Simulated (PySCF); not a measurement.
Gas-phase reaction: 4 Al(CH3)2NH2 = AlH3.NH3 + C5H8 (cyclic) + 3 CH2NH + 3 AlH3

Method: PySCF energies plus ideal-gas RRHO corrections (1 bar). † marks an energy on the PBE0/def2-TZVP geometry and frequencies; other levels use their own. All species are closed-shell singlets. Adducts (AlH3.NH3) have no counterpoise correction, and HF, PBE, BLYP, B3LYP and PBE0 lack dispersion. Al(CH3)2NH2, AlH3.NH3, CH2NH, AlH3: computed as isolated molecules; such fragments, hydroxides, amides, oligomers or adducts are transient or little studied in the gas.

BLYP/def2-TZVP† gives ΔH°(298 K) = 1081 kJ.

**Question.** What do PBE0/def2-TZVP, LDA/def2-TZVP†, HF/def2-TZVP† give?

**Answer.** PBE0/def2-TZVP: 1202 kJ; LDA/def2-TZVP†: 1309 kJ; HF/def2-TZVP†: 1014 kJ. For scale, ΔH°(298 K) is 1081 kJ at this level, 1195 kJ at ωB97M-V/def2-TZVP†, and runs from 950 to 1309 kJ over the 17 levels computed.
